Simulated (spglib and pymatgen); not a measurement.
**BaSn₅ in P6/mmm**

Space group P6/mmm (No. 191); a = b = 5.3874 Å, c = 7.3131 Å, α = β = 90.00°, γ = 120.00°

```tsv
atom	site	symmetry	x	y	z
Ba	1b	6/mmm	0.0000	0.0000	0.5000
Sn	4h	3m.	0.3333	0.6667	0.2040
Sn	1a	6/mmm	0.0000	0.0000	0.0000
```

List all atoms of the conventional cell.

6 atoms, in fractional coordinates:

| atom | x | y | z |
|---|---|---|---|
| Ba | 0.0000 | 0.0000 | 0.5000 |
| Sn | 0.3333 | 0.6667 | 0.2040 |
| Sn | 0.3333 | 0.6667 | 0.7960 |
| Sn | 0.6667 | 0.3333 | 0.2040 |
| Sn | 0.6667 | 0.3333 | 0.7960 |
| Sn | 0.0000 | 0.0000 | 0.0000 |

The structure is the DFT-relaxed one (GGA, GGA+U or r2SCAN) of Materials Project entry mp-571353. Analysis: spglib and pymatgen, 0.01 Å.
